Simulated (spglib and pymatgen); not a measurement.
Space group R-3c, hexagonal axes (No. 167); a = 11.877 Å, b = 11.877 Å, c = 30.152 Å, α = 90.00°, β = 90.00°, γ = 120.00°

```csv
atom,site,symmetry,x,y,z
Al,18e,.2,0.5255,0.5255,0.2500
Bi,18e,.2,0.1591,0.1591,0.2500
Bi,12c,3.,0.0000,0.0000,0.1713
Cl,36f,1,0.2159,0.1658,0.0904
Cl,36f,1,0.0868,0.3292,0.0253
```

Task: Do the factor-group analysis of the Γ-point phonons.

Result: Point group -3m, 40 atoms in the primitive cell, 120 modes. Γ = 9A1g + 11A2g + 20Eg + 9A1u + 11A2u + 20Eu. Acoustic: A2u + Eu. IR active: 10A2u + 19Eu. Raman active: 9A1g + 20Eg. Silent: 11A2g + 9A1u. (Labels as in phonopy's character tables, standard setting.)

Coordinates from mp-646102 of the Materials Project (computed, not measured). Analysis: spglib and pymatgen, 0.01 Å.
